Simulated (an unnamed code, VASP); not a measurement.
**CdAu5: VASP beside the unnamed code**

Wanted: the spread between two codes on one cell, functional and k mesh. The cell is invented: As first built, before any earlier steps moved the atoms (in the runner's words): it takes the SnAu5 structure with some of its atoms replaced by other elements, volume scaled by an estimate. It may not be a known or stable phase. The cell is taken from a series of VASP runs on this material, whose earlier steps may have relaxed, scaled or displaced it; both programs get it as it stands.

Calculated with the unnamed code; plane waves, with VASP 6.6.1 beside it; relaxation of cell and atoms at PBE.

### 1. The starting structure

It takes space group R32 (No. 155, trigonal). Conventional cell: a = 5.088 Å, b = 5.088 Å, c = 14.706 Å, α = 90.00°, β = 90.00°, γ = 120.00°. Au has 3 Cd at 2.94 Å and 9 Au at 2.94 to 2.99 Å nearest. Nearest to Au lie 10 Au at 2.92 to 2.99 Å and 2 Cd at 2.98 Å. Nearest to Cd lie 12 Au at 2.94 to 2.98 Å. As first built, before any earlier steps moved the atoms (in the runner's words): sites of the SnAu5 structure (space group 155) filled with other elements, volume scaled by an estimate. Farther neighbours are not listed.

### 2. The unnamed code: relaxation of cell and atoms, PBE

The unnamed code runs on its default PAW (the set named soft_2) files.

The relaxed volume is the usual yardstick between codes: its relative difference is about their pressure difference at one cell divided by the bulk modulus.

input.yaml

```yaml
crystal:
  lattice:
    - [2.5437627358, 1.4686425151, 4.9021496625]
    - [-2.5437627358, 1.4686425151, 4.9021496625]
    - [0.0, -2.9372850303, 4.9021496625]
  atoms:
    - { symbol: Au, position: [0.6682230461, 0.6682230461, 0.6682230461] }
    - { symbol: Au, position: [0.3317769539, 0.3317769539, 0.3317769539] }
    - { symbol: Au, position: [0.5, 0.1691234338, 0.8308765662] }
    - { symbol: Au, position: [0.8308765662, 0.5, 0.1691234338] }
    - { symbol: Au, position: [0.1691234338, 0.8308765662, 0.5] }
    - { symbol: Cd, position: [0.0, 0.0, 0.0] }
hamiltonian:
  xc: pbe
  pseudopotentials: { kind: paw }
kpoints:
  mp_grid: { grid: [5, 5, 5] }
scf:
  occupations: { method: fermi_dirac, width: 0.05 }
relax:
  f_tol: 0.01
  max_steps: 60
  cell: { stress_tol: 0.05 }
output:
  forces: true
  stress: true
```

Started as:

```bash
> dft run input.yaml --threads 4 --pin off --max-ram 9216MiB --backend cpu --events-out ev --progress --plain --runs-dir out
```

Numbers of over 12 decimals in the logs are rounded to 6 here.

Output:

```text
Engine: dft, aarch64-unknown-linux-gnu
Pseudopotentials: kind: paw
Pseudopotential: Au, paw, valence charge 19, recommended cutoff 420 eV (normal), Au.paw
Pseudopotential: Cd, paw, valence charge 20, recommended cutoff 420 eV (normal), Cd.paw
Functional definition: PBE
  parameter kappa = 0.804
  parameter beta = 0.066725
  exchange = pbe_x(kappa = kappa, mu = beta*pi^2/3)
  correlation = pbe_c(beta = beta)
Crystal: 6 atoms, lattice volume = 109.883 Å³
Basis set: ecut = 420 eV, 2159 PW (Γ), exchange–correlation on 80×80×80 points (8 copies of the dense FFT grid, shifted against one another)
Bands: 69, of which v1, the nominal top of the filled ones, is band 58 counted from 1 (57 counted from 0)
Symmetry: 6 space group operations
Space group: R32 (ITA 155), of the structure as read, at distance tolerance 4.8e-5 Å
k-points: 19 of 125 (time reversal used)
Non-local potential: Au, projectors of the file, l = 0: 3, l = 1: 2, l = 2: 2, l = 3: 1
Non-local potential: Cd, projectors of the file, l = 0: 3, l = 1: 2, l = 2: 2, l = 3: 1
PAW form: soft (Blöchl's): semilocal exchange-correlation on the pseudo side does not see the compensation charge
PAW one-centre angular grid: Au, 590 points (default); XC on 64 Gauss nodes
PAW one-centre angular grid: Cd, 590 points (default); XC on 64 Gauss nodes
Initial density: superposition of atomic densities (neutral atoms: chi_scale 0, normalization atom), corrected by the library's trained network
Initial wavefunctions: pseudopotential atomic-orbital guess
Functional: x = pbe(κ = 0.804, μ = 0.219515), c = pbe(β = 0.066725)
SCF iter   1: F=—  HF=-74001.564507 eV  |F-HF|=—  |Δ(HF+E_count)|=         —  Δρ=2.19e-3  dr2=2.87e-3  ethr=1.77e-3  ⟨swp⟩=5.6  Hψ=4245  notcnv=0  defer=25
preconditioner: auto → Kerker (q_TF=auto, 2.749 Å⁻¹)  [metal: Δε(μ)=0.024 eV  Ē_g=10.619 eV  σ=0.050 eV  W_gap=0.12  n_scr=34 (ndim 8)  ℏωp=29.0 eV  f_vac=0.000  D(μ)=3.89/eV (n_scr^D=26)]
SCF iter   2: F=—  HF=-74001.568488 eV  |F-HF|=—  |Δ(HF+E_count)|=   3.98e-3  Δρ=1.24e-3  dr2=8.94e-4  ethr=2.50e-6  ⟨swp⟩=2.2  Hψ=2272  notcnv=0  defer=55
SCF iter   3: F=—  HF=-74001.568937 eV  |F-HF|=—  |Δ(HF+E_count)|=   4.50e-4  Δρ=2.04e-4  dr2=5.98e-5  ethr=7.77e-7  ⟨swp⟩=2.1  Hψ=1798  notcnv=0  defer=55
SCF iter   4: F=—  HF=-74001.568959 eV  |F-HF|=—  |Δ(HF+E_count)|=   2.21e-5  Δρ=6.65e-5  dr2=6.38e-6  ethr=5.20e-8  ⟨swp⟩=2.1  Hψ=1830  notcnv=0  defer=55
SCF iter   5: F=—  HF=-74001.568959 eV  |F-HF|=—  |Δ(HF+E_count)|=   9.09e-7  Δρ=2.07e-5  dr2=7.31e-7  ethr=5.55e-9  ⟨swp⟩=2.1  Hψ=2153  notcnv=0  defer=55
SCF iter   6: F=-74001.568958 eV  HF=-74001.568958 eV  |F-HF|=3.37e-8  |Δ(HF+E_count)|=   1.12e-7  Δρ=6.02e-6  dr2=6.48e-8  ethr=8.70e-11  ⟨swp⟩=4.1  Hψ=4199  notcnv=0
SCF 1 converged in 6 iterations: F = -74001.568958 eV  dr2 = 6.48e-8
  greatest PAW one-centre occupation: 1.000 electrons in one spin orbital (limit 2), on the Au atom at site 2 (counted from 0), in its partial waves of l = 0
relax step   1: F+E_penalty+E_count = -74001.56895843 eV  Δ(F+E_penalty+E_count) = +0.000e0 eV  max|allowed force component| = 1.174e-2 eV/Å  Δτ_max = 0.0000 Å  P = +0.439 GPa  Ω = 109.883 Å³  (6 SCF iters, dr2 threshold 1.00e-7 eV, accepted)
[...]
relax step   2: F+E_penalty+E_count = -74001.57549590 eV  Δ(F+E_penalty+E_count) = -6.537e-3 eV  max|allowed force component| = 5.410e-3 eV/Å  Δτ_max = 0.0033 Å  P = -0.723 GPa  Ω = 111.119 Å³  energy of the carried Pulay correction = -4.406e-4 eV  (6 SCF iters, dr2 threshold 6.00e-7 eV, accepted)
[...]
relax step   3: F+E_penalty+E_count = -74001.57751168 eV  Δ(F+E_penalty+E_count) = -2.016e-3 eV  max|allowed force component| = 4.039e-3 eV/Å  Δτ_max = 0.0007 Å  P = +0.020 GPa  Ω = 110.468 Å³  energy of the carried Pulay correction = -2.091e-4 eV  (5 SCF iters, dr2 threshold 6.00e-7 eV, accepted)
[...]
relax step   4: F+E_penalty+E_count = -74001.57758757 eV  Δ(F+E_penalty+E_count) = -7.589e-5 eV  max|allowed force component| = 1.501e-3 eV/Å  Δτ_max = 0.0007 Å  P = +0.016 GPa  Ω = 110.453 Å³  energy of the carried Pulay correction = -2.037e-4 eV  (5 SCF iters, dr2 threshold 2.22e-8 eV, accepted)
[...]
relax step   5: F+E_penalty+E_count = -74001.57775009 eV  Δ(F+E_penalty+E_count) = -1.625e-4 eV  max|allowed force component| = 1.529e-3 eV/Å  Δτ_max = 0.0000 Å  P = +0.014 GPa  Ω = 110.453 Å³  stress off target by 3.26e-2 GPa  SCF on the basis re-selected at this cell (its energy is not comparable with the rows above)  (5 SCF iters)
basis re-selected at this cell: Δ(F+E_penalty+E_count) = -1.625e-4 eV, ΔP = -0.001 GPa vs the last step (what re-selecting the basis moved, of the pressure what is left beyond the Pulay correction that the steps carried, after the strain that the cell walked since its last selection, with what the two solves' SCF thresholds leave and, on support functions, any second-order correction that the steps lacked; it is no m [...]
SCF converged after 5 iterations
Free energy (F): -74001.577750 eV
Harris-Foulkes:  -74001.577750 eV  (|F-HF|=1.46e-11)
Internal energy: -74001.552632 eV  (E = F + TS)
E sigma→0 (E₀):  -74001.565191 eV
Entropy (-TS):   -0.025118 eV (-4.186 meV/atom)
Fermi energy:    18.459459 eV
--- Per-component energies (eV) ---
  E_band       = -1534.026310
  E_kinetic    = 3525.929332
  E_local      = -11763.753497  (includes V_loc(G=0)·N_el)
  E_nonlocal   = 403.605607
  E_hartree    = 5121.996121
  E_xc         = -1315.962891
  E_vxc        = -1596.658171  (∫ρ·V_xc dr)
  E_paw        = -52616.171897  (= ΣΔE_a)
  E_vpaw       = -2347.148740  (= ΣTr[D̂ρ^β])
  E_aug_tail   = 0.007064  (compensation charges beyond the density's cutoff)
  E_ewald      = -17357.202471
  E_smearing   = -0.025118  (= −TS)
  E_closure    = -0.000000  (closes the sum)
  Σ components = -74001.577750   (vs F -74001.577750, Δ=0.00e0)
--- Forces (eV/Å), atoms counted from 1 ---
  atom   1  Au    -0.00000000    -0.00000000     0.00152896
  atom   2  Au    -0.00000000     0.00000000    -0.00152896
  atom   3  Au    -0.00022020     0.00038139     0.00000000
  atom   4  Au    -0.00022020    -0.00038139    -0.00000000
  atom   5  Au     0.00044040    -0.00000000    -0.00000000
  atom   6  Cd     0.00000000     0.00000000     0.00000000
  max |Σ_I F_I| component: 9.02e-17 eV/Å
--- Stress (GPa, compression-positive) ---
        0.005296       0.000000      -0.000000
        0.000000       0.005296      -0.000000
        0.000000      -0.000000       0.032563
  P = ⅓ Tr σ = 0.0144 GPa (0.144 kbar)
--- Relaxed structure (4 steps of the walk, 4 accepted, 1 SCFs on fresh bases) ---
  F+E_penalty+E_count = -74001.57775009 eV   max|allowed force component| = 1.529e-3 eV/Å   (the final SCF, on the basis selected at the relaxed cell)
  cell:  # Å, volume = 110.4530 Å³
    - [2.530660, 1.461077, 4.978738]
    - [-2.530660, 1.461077, 4.978738]
    - [0, -2.922154, 4.978738]
  atoms:
    - { symbol: Au, position: [0.668279, 0.668279, 0.668279] }
    - { symbol: Au, position: [0.331721, 0.331721, 0.331721] }
    - { symbol: Au, position: [0.5, 0.168570, 0.831430] }
    - { symbol: Au, position: [0.831430, 0.500000, 0.168570] }
    - { symbol: Au, position: [0.168570, 0.831430, 0.500000] }
    - { symbol: Cd, position: [0, 0, 0] }
```

The job ended after 14 s (4 threads of Arm Neoverse V2, shared host; peak memory 0.5 GiB).

### 3. VASP: relaxation of cell and atoms, PBE

The same cell, functional, mesh and smearing now go to VASP, with its own data sets and cutoff.

Lines of VASP's logs that name or quote its potential files are left out.

INCAR

```
SYSTEM = CdAu5
PREC = Accurate
ENCUT = 400
EDIFF = 1E-06
NELM = 100
ISMEAR = -1
SIGMA = 0.05
LREAL = .FALSE.
ALGO = Normal
GGA = PE
LORBIT = 11
LWAVE = .FALSE.
LCHARG = .FALSE.
KPAR = 2
IBRION = 2
NSW = 60
ISIF = 3
EDIFFG = -0.01
```

POSCAR

```
CdAu5
1.0
    2.5437627358      1.4686425151      4.9021496625
   -2.5437627358      1.4686425151      4.9021496625
    0.0000000000     -2.9372850303      4.9021496625
Au Cd
5 1
Direct
    0.6682230461      0.6682230461      0.6682230461
    0.3317769539      0.3317769539      0.3317769539
    0.5000000000      0.1691234338      0.8308765662
    0.8308765662      0.5000000000      0.1691234338
    0.1691234338      0.8308765662      0.5000000000
    0.0000000000      0.0000000000      0.0000000000
```

KPOINTS

```
Automatic mesh
0
Gamma
5 5 5
0 0 0
```

PAW data sets: Au and Cd (PBE family, release 64).

Started as:

```bash
> mpirun -np 2 vasp_std
```

Output:

```text
[banner, memory and clock lines left out]
running    2 mpi-ranks, on    1 nodes
 distrk:  each k-point on    1 cores,    2 groups
 distr:  one band on    1 cores,    1 groups

 POSCAR found type information on POSCAR AuCd
 POSCAR found :  2 types and       6 ions
 LDA part: xc-table for (Slater+PW92), standard interpolation
 POSCAR, INCAR and KPOINTS ok, starting setup
 FFT: planning ... GRIDC
 FFT: planning ... GRID_SOFT
 FFT: planning ... GRID
 WAVECAR not read
 entering main loop
       N       E                     dE             d eps       ncg     rms          rms(c)
DAV:   1     0.413778544336E+03    0.41378E+03   -0.30127E+04  1544   0.133E+03
DAV:   2    -0.658346314647E+01   -0.42036E+03   -0.40148E+03  1656   0.338E+02
DAV:   3    -0.186021203560E+02   -0.12019E+02   -0.11761E+02  1744   0.610E+01
DAV:   4    -0.186932350553E+02   -0.91115E-01   -0.91057E-01  1608   0.516E+00
DAV:   5    -0.186942008692E+02   -0.96581E-03   -0.96574E-03  1768   0.545E-01    0.172E+01
DAV:   6    -0.174038710197E+02    0.12903E+01   -0.37416E+00  1552   0.120E+01    0.114E+01
DAV:   7    -0.173102094628E+02    0.93662E-01   -0.25644E-01  1688   0.398E+00    0.566E+00
DAV:   8    -0.173008219967E+02    0.93875E-02   -0.40752E-02  1696   0.154E+00    0.345E-01
DAV:   9    -0.172998860842E+02    0.93591E-03   -0.44640E-03  1616   0.672E-01    0.233E-01
DAV:  10    -0.172998498446E+02    0.36240E-04   -0.30246E-04  1736   0.117E-01    0.143E-01
DAV:  11    -0.172998613830E+02   -0.11538E-04   -0.10017E-04  1680   0.563E-02    0.206E-02
DAV:  12    -0.172998628934E+02   -0.15104E-05   -0.10779E-05  1712   0.346E-02    0.494E-03
DAV:  13    -0.172998633066E+02   -0.41325E-06   -0.97084E-07   896   0.816E-03
   1 F= -.17299863E+02 E0= -.17285127E+02  d E =-.172999E+02
[...]
2 F= -.17304709E+02 E0= -.17291202E+02  d E =-.484522E-02
[...]
3 F= -.17305711E+02 E0= -.17293014E+02  d E =-.584795E-02
[...]
4 F= -.17307718E+02 E0= -.17295359E+02  d E =-.200712E-02
[...]
5 F= -.17307719E+02 E0= -.17295358E+02  d E =-.200740E-02
[...]
6 F= -.17307717E+02 E0= -.17295355E+02  d E =-.200603E-02
 curvature:  -0.63 expect dE=-0.149E-03 dE for cont linesearch -0.497E-06
 ZBRENT: accuracy reached
 trial: gam=-0.10164 g(F)=  0.237E-04 g(S)=  0.214E-03 ort = 0.955E-04 (trialstep = 0.658E+00)
 search vector abs. value=  0.337E-03
 bond charge predicted
       N       E                     dE             d eps       ncg     rms          rms(c)
DAV:   1    -0.173090407872E+02   -0.13227E-02   -0.37959E-02  1592   0.120E+00    0.212E-01
DAV:   2    -0.173079348477E+02    0.11059E-02   -0.27453E-03  1696   0.362E-01    0.854E-02
DAV:   3    -0.173078252436E+02    0.10960E-03   -0.19168E-04  1664   0.977E-02    0.604E-02
DAV:   4    -0.173078055581E+02    0.19686E-04   -0.39031E-05  1648   0.408E-02    0.146E-02
DAV:   5    -0.173078062280E+02   -0.66988E-06   -0.42870E-06  1640   0.167E-02
   7 F= -.17307806E+02 E0= -.17295361E+02  d E =-.889443E-04
 trial-energy change:   -0.000089  1 .order   -0.000088   -0.000150   -0.000025
 step:   0.7912(harm=  0.7912)  dis= 0.00031  next Energy=   -17.307807 (dE=-0.901E-04)
 reached required accuracy - stopping structural energy minimisation
```

OUTCAR, selected parts (step 3):

```text
ion  position               nearest neighbor table
   1  0.668  0.668  0.668-   6 2.94   6 2.94   6 2.94   2 2.94   2 2.94   2 2.94   3 2.97   5 2.97
                             4 2.97   5 2.99   3 2.99   4 2.99
   2  0.332  0.332  0.332-   6 2.94   6 2.94   6 2.94   1 2.94   1 2.94   1 2.94   4 2.97   5 2.97
                             3 2.97   5 2.99   4 2.99   3 2.99
   3  0.500  0.169  0.831-   5 2.92   4 2.92   5 2.95   4 2.95   4 2.95   5 2.95   1 2.97   2 2.97
                             6 2.98   6 2.98   1 2.99   2 2.99
   4  0.831  0.500  0.169-   5 2.92   3 2.92   5 2.95   3 2.95   3 2.95   5 2.95   2 2.97   1 2.97
                             6 2.98   6 2.98   2 2.99   1 2.99
   5  0.169  0.831  0.500-   4 2.92   3 2.92   4 2.95   3 2.95   4 2.95   3 2.95   1 2.97   2 2.97
                             6 2.98   6 2.98   1 2.99   2 2.99
   6  0.000  0.000  0.000-   1 2.94   1 2.94   2 2.94   2 2.94   1 2.94   2 2.94   4 2.98   3 2.98
                             5 2.98   5 2.98   3 2.98   4 2.98

  LATTYP: Found a trigonal (rhomboedric) cell.
 ALAT       =     5.7147800489
 COS(alpha) =     0.6037362752

 Subroutine GETGRP returns: Found  6 space group operations
 (whereof  6 operations were pure point group operations)

The static configuration has the point symmetry D_3 .

 Found     19 irreducible k-points:

   k-points           NKPTS =     19   k-points in BZ     NKDIM =     19   number of bands    NBANDS=     40

   dimension x,y,z NGX =    40 NGY =   40 NGZ =   40
   dimension x,y,z NGXF=    80 NGYF=   80 NGZF=   80

   ENCUT  =  400.0 eV  29.40 Ry    5.42 a.u.   9.32  9.32  9.32*2*pi/ulx,y,z

   NELECT =      67.0000    total number of electrons

 k-points in reciprocal lattice and weights: Automatic mesh
   0.00000000  0.00000000  0.00000000       0.008
   0.20000000  0.00000000  0.00000000       0.048
   0.40000000 -0.00000000 -0.00000000       0.048
   0.20000000  0.20000000 -0.00000000       0.048
   0.40000000  0.20000000  0.00000000       0.096
  -0.40000000  0.20000000  0.00000000       0.096
  -0.20000000  0.20000000  0.00000000       0.048
   0.40000000  0.40000000  0.00000000       0.048
  -0.40000000  0.40000000  0.00000000       0.048
[...]
0.40000000  0.40000000  0.40000000       0.016
  -0.40000000  0.40000000  0.40000000       0.048

 average (electrostatic) potential at core
       1 -65.9542       2 -65.9542       3 -65.8896       4 -65.8896       5 -65.8896
       6 -34.3405

 E-fermi :   7.5542

 k-point     1 :       0.0000    0.0000    0.0000
  band No.  band energies     occupation
    ...
     28       4.8807      2.00000
     29       5.2666      2.00000
     30       5.2666      2.00000
     31       5.2784      2.00000
     32       6.2990      2.00000
     33       9.2295      0.00000
     34      10.0899      0.00000
     35      10.0899      0.00000
     36      10.4325      0.00000
     37      10.4634      0.00000
    ...

 k-point     2 :       0.2000    0.0000    0.0000
  band No.  band energies     occupation
    ...
     28       4.9416      2.00000
     29       5.0620      2.00000
     30       5.3050      2.00000
     31       5.3518      2.00000
     32       7.2410      1.99620
     33       7.6640      0.20023
     34       9.2381      0.00000
     35       9.6430      0.00000
     36       9.8071      0.00000
     37      10.4920      0.00000
    ...

 k-point     3 :       0.4000   -0.0000   -0.0000
  band No.  band energies     occupation
    ...
     28       5.0042      2.00000
     29       5.0854      2.00000
     30       5.1881      2.00000
     31       5.5452      2.00000
     32       5.7718      2.00000
     33       7.7107      0.08366
     34       7.9503      0.00072
     35       8.3095      0.00000
     36       8.7891      0.00000
     37      10.6717      0.00000
    ...

  Total       -0.0207497     -0.0207497     -0.0150735      0.0000000      0.0000000      0.0000000
  in kB       -0.3011954     -0.3011956     -0.2188017      0.0000000      0.0000000      0.0000000
  external PRESSURE =      -0.2737309 kB  Pullay stress =       0.0000000 kB

  energy-cutoff  :      400.00
  volume of cell :      110.38
      direct lattice vectors                 reciprocal lattice vectors
     2.530886777  1.461208570  4.974357112     0.197559213  0.114060833  0.067010334
    -2.530886777  1.461208570  4.974357112    -0.197559213  0.114060833  0.067010334
    -0.000000000 -2.922417141  4.974357112     0.000000000 -0.228121666  0.067010334

 POSITION                                       TOTAL-FORCE (eV/Angst)
 -----------------------------------------------------------------------------------
     -0.00000     -0.00000      9.97236         0.000000     -0.000000      0.006502
     -0.00000     -0.00000      4.95071         0.000000      0.000000     -0.006502
      0.83795     -1.45137      7.46154         0.003754     -0.006503      0.000000
      0.83795      1.45137      7.46154         0.003754      0.006503     -0.000000
     -1.67590     -0.00000      7.46154        -0.007509      0.000000     -0.000000
      2.53089     -1.46121      9.94871         0.000000     -0.000000      0.000000
 -----------------------------------------------------------------------------------
    total drift:                                0.000001     -0.000000      0.000000

  FREE ENERGIE OF THE ION-ELECTRON SYSTEM (eV)
  ---------------------------------------------------
  free  energy   TOTEN  =       -17.3078062280 eV

  energy  without entropy=      -17.2829157180  energy(sigma->0) =      -17.29536097

 reached required accuracy - stopping structural energy minimisation

 total charge
# of ion       s       p       d       tot
------------------------------------------
    1        0.550   0.308   8.758   9.615
    2        0.550   0.308   8.758   9.615
    3        0.536   0.311   8.753   9.600
    4        0.536   0.311   8.753   9.600
    5        0.536   0.311   8.753   9.600
    6        0.452   0.314   9.524  10.289
--------------------------------------------------
tot          3.159   1.864  53.298  58.321

[... 3 further parts left out ...]
```

### 4. Side by side

Known differences besides the potentials themselves: both relaxations stop at a tolerance, which leaves soft axes loose, and VASP keeps its plane-wave basis; the data sets hold 115 valence electrons in the unnamed code (default PAW (the set named soft_2) files) and 67 in VASP; the cutoff is 420 eV in the unnamed code and 400 eV in VASP; VASP leaves aspherical gradient terms in its spheres out (LASPH is not set), the unnamed code keeps them; the unnamed code adds a Pulay correction to the stress that steers its cell, VASP none. Total energies have different zeros and are not compared.

Both answers:

| quantity | unnamed code | VASP | difference |
| --- | --- | --- | --- |
| volume (Å³) | 110.45 | 110.38 | +0.07 % |
| edge a after relaxation, in the typed setting (Å) | 5.773 | 5.769 | +0.06 % |

The walks stopped with 0.01 GPa left in the unnamed code and -0.03 GPa in VASP; each walk ends within a tolerance, so the volume difference is uncertain by about these residues over the bulk modulus, most in soft cells.

### 5. Results

```yaml
difference_in_volume_relaxation_of_cell_and_atoms_pbe: 0.070 %
```

**Reading.** The difference in volume is 0.070 % (relaxation of cell and atoms, PBE), within the 1.2 % picked in this series as the mark of a large difference, as far as the stopping tolerances let one tell. How closely two codes agree says nothing of how well the functional describes the real material.

[Lines on the potential files, build, host, timing and source positions are cut from VASP's logs without a mark.]

[Logs are printed without paths, hosts, clocks, repeated set-up lines and the standing remarks that a program may print on its own settings, such as how far it seeks lower states.]

[Hosts, paths, dates, database ids (printed as entryN), source tags and the programs' standing remarks are cut or masked in the printed files.]
